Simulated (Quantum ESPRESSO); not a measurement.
# Quadrupole interaction in Rb$_{2}$InBiCl$_{6}$

```
CELL_PARAMETERS angstrom
      0.00000     5.70496     5.70496
      5.70496     0.00000     5.70496
      5.70496     5.70496     0.00000
ATOMIC_POSITIONS crystal
  Rb 0.75000 0.75000 0.75000
  Rb 0.25000 0.25000 0.25000
  In 0.50000 0.50000 0.50000
  Bi 0.00000 0.00000 0.00000
  Cl 0.76094 0.23906 0.23906
  Cl 0.23906 0.76094 0.76094
  Cl 0.23906 0.76094 0.23906
  Cl 0.76094 0.23906 0.76094
  Cl 0.23906 0.23906 0.76094
  Cl 0.76094 0.76094 0.23906
```
The geometry is a computed Materials Project entry, not a measured one. It is Rb2InBiCl6 in Fm-3m; whether this form has been observed was not checked. Stability against distortions was not tested.

Convention: |Vzz| is the largest principal value, η_Q = (Vxx − Vyy)/Vzz, |C_Q| = |eQVzz/h|. Cores are frozen. Against all-electron runs on small test molecules, this scheme's |Vzz| missed by −3 to −9 % on Cl.

Quadrupole moments taken as inputs (sizes, barn, from the tables of PySCF and pymatgen): ⁸⁵Rb 0.276, ¹¹⁵In 0.77, ²⁰⁹Bi 0.516, ³⁵Cl 0.0817.

What do the calculations give at each independent site (field gradients by a PBE PAW density (pw.x of a modified build of Quantum ESPRESSO, JTH datasets) with the all-electron reconstruction of Petrilli and co-workers, 25 Ha, k-mesh 4×4×4 through Γ)?


| site | site symmetry | Vzz (10²¹ V/m²) | η_Q | ∣C_Q∣ (MHz) |
|---|---|---|---|---|
| Rb (atoms 1, 2) | -43m | 0 | – | 0 (⁸⁵Rb) |
| In (atom 3) | m-3m | 0 | – | 0 (¹¹⁵In) |
| Bi (atom 4) | m-3m | 0 | – | 0 (²⁰⁹Bi) |
| Cl (atoms 5, 6, 7, 8, 9, 10) | 4mm | 10.66 | 0.00 | 21.1 (³⁵Cl) |
